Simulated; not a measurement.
## Nanostructures of Si (diamond structure): hybrid gap against semilocal gap

Plane waves, PAW; PBE and HSE06 on the PBE geometry and mesh.

Films, wires, ribbons, tubes and dots with vacuum; gaps on the k-mesh of each run; no spin-orbit coupling. 9 of 15 runs at hand, spread evenly through the series. Cells whose bonds changed on relaxing are not counted.

```
cut as                                                                                                PBE gap g (eV)  HSE06 gap (eV)   fit  residual
----------------------------------------------------------------------------------------------------  --------------  --------------  ----  --------
(110) film, 9 layers, monofluoride, F-ended                                                                     0.82            1.41  1.41      0.00
(110) film, 5 layers, monofluoride, F-ended                                                                     0.96            1.57  1.59     -0.02
(111) film, 6 layers, monochloride, Cl-ended                                                                    0.96            1.57  1.59     -0.02
(110) film, 4 layers, monofluoride, F-ended                                                                     1.07            1.70  1.74     -0.04
sphere centred on an atom, 29 atoms under the ending, 1.04 nm across, dimers on {100} faces, F-ended            1.13            1.96  1.81      0.15
(111) film, 4 layers, monochloride, Cl-ended                                                                    1.15            1.80  1.84     -0.04
[110] wire, round, centred on channel, 0.73 nm across, F-ended                                                  1.40            2.14  2.17     -0.03
[112] wire, round, centred on atom, 0.68 nm across, F-ended                                                     1.83            2.73  2.73      0.00
```

Least squares on these 8 rows with a + b·g gives a = 0.3344, b = 1.310; the standard error (residuals over rows less coefficients) is 0.066 eV.

Task: One run of the series is withheld: (111) film, 8 layers, monofluoride, F-ended, PBE gap g (eV) 0.84. What does the fit predict for it, and what does the run give?

Result: The fit gives 1.43 eV; the run gives 1.45 eV. The fit is low by 0.02 eV, within twice its standard error.
